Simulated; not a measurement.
# SnS: one structure

A model phase of SnS is tetragonal.

Simulated powder pattern, Cu Kα, λ = 1.54184 Å (kinematic, ideal powder, no thermal factors, no anomalous dispersion; the 18 strongest lines at most, above 1 %, up to 2θ = 90°):

```json
[
 {"2θ (°)": "25.71", "I/Imax (%)": "28"},
 {"2θ (°)": "26.69", "I/Imax (%)": "100"},
 {"2θ (°)": "32.44", "I/Imax (%)": "9.3"},
 {"2θ (°)": "36.68", "I/Imax (%)": "35"},
 {"2θ (°)": "39.48", "I/Imax (%)": "4.4"},
 {"2θ (°)": "45.94", "I/Imax (%)": "45"},
 {"2θ (°)": "47.71", "I/Imax (%)": "31"},
 {"2θ (°)": "52.85", "I/Imax (%)": "12"},
 {"2θ (°)": "54.98", "I/Imax (%)": "6.8"},
 {"2θ (°)": "59.68", "I/Imax (%)": "5.6"},
 {"2θ (°)": "60.18", "I/Imax (%)": "9.9"},
 {"2θ (°)": "64.07", "I/Imax (%)": "7.4"},
 {"2θ (°)": "72.59", "I/Imax (%)": "11"},
 {"2θ (°)": "73.94", "I/Imax (%)": "16"},
 {"2θ (°)": "76.16", "I/Imax (%)": "8.8"},
 {"2θ (°)": "78.01", "I/Imax (%)": "3.7"},
 {"2θ (°)": "84.19", "I/Imax (%)": "7.6"},
 {"2θ (°)": "89.45", "I/Imax (%)": "5.4"}
]
```

**Question.** Assign Miller indices and find the cell.

**Answer.** Centring P, a = b = 4.8995 Å, c = 4.5654 Å, α = β = γ = 90.00°. Lines: 25.71° (110), 26.69° (101), 32.44° (111), 36.68° (200), 39.48° (002), 45.94° (211), 47.71° (112), 52.85° (220), 54.98° (202), 59.68° (310), 60.18° (301), 64.07° (103), 72.59° (321), 73.94° (312), 76.16° (213), 78.01° (400), 84.19° (411), 89.45° (420). The structure behind the pattern has space group P4/nmm, origin choice 1 (No. 129); the lines alone need not fix it.

The structure was relaxed: PBE, not spin-polarised, no dispersion term. The cell is a decorated prototype, which may or may not be a known phase. By spglib and pymatgen, symprec 0.01 Å.
